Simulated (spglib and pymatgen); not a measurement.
Simulated powder pattern, Cu Kα, λ = 1.54184 Å (kinematic, ideal powder, no thermal factors, no anomalous dispersion; the 14 strongest lines at most, above 1 %, up to 2θ = 90°):

```
2θ (°)  I/Imax (%)
------  ----------
30.83           25
35.80          100
35.95           22
48.07           15
54.82           20
64.23          3.1
64.52           18
67.22           16
67.32           22
75.86          3.9
76.23          2.6
84.45          3.0
89.38          2.7
89.64          8.1
```

Question: Which structure gives this pattern?
A. HgTe, F-43m (No. 216), a = b = c = 6.5800 Å, α = β = γ = 90.00°
B. SmHg3, P6₃/mmc (No. 194), a = b = 6.6980 Å, c = 4.9961 Å, α = β = 90.00°, γ = 120.00°
C. SmS, Fm-3m (No. 225), a = b = c = 5.6620 Å, α = β = γ = 90.00°
D. SmHg2, P6/mmm (No. 191), a = b = 4.9591 Å, c = 3.4738 Å, α = β = 90.00°, γ = 120.00°

Answer: B, SmHg3, P6₃/mmc (No. 194), a = b = 6.6980 Å, c = 4.9961 Å, α = β = 90.00°, γ = 120.00°

Other candidates: SmHg2, DFT-relaxed, Materials Project mp-1207109; HgTe, DFT-relaxed, Materials Project mp-2730; SmS, DFT-relaxed, Materials Project mp-1269.

Structure: Materials Project mp-867879, relaxed with DFT. (spglib and pymatgen; tolerance 0.01 Å.)
